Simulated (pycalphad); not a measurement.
All values are pycalphad results on the COST 507 light-alloy database (1999) (1 atm), not direct measurements. The database dates from 1999; later assessments differ in places, in temperatures and in the compounds included. Amounts are mole fractions of atoms. Diffusion is slow at the low end, where real alloys seldom reach equilibrium.

Question: Give the equilibrium state of Ta-70.8Al (at.%) at 1377 °C.

Answer: AL3M_D022, fraction 0.720, with 75.0 Al at.%; AL3TA2_H, fraction 0.280, with 60.0 Al at.%.

Question: Give the equilibrium state of Ta-70.8Al (at.%) at 627 °C.

Answer: AL3M_D022, fraction 0.720, with 75.0 Al at.%; AL3TA2_L, fraction 0.280, with 60.0 Al at.%.

Database names, with the compositions (at.%) that they take in these runs: AL3M_D022: Al 75 Ta 25; AL3TA2_H: Al 60 Ta 40; AL3TA2_L: Al 60 Ta 40.
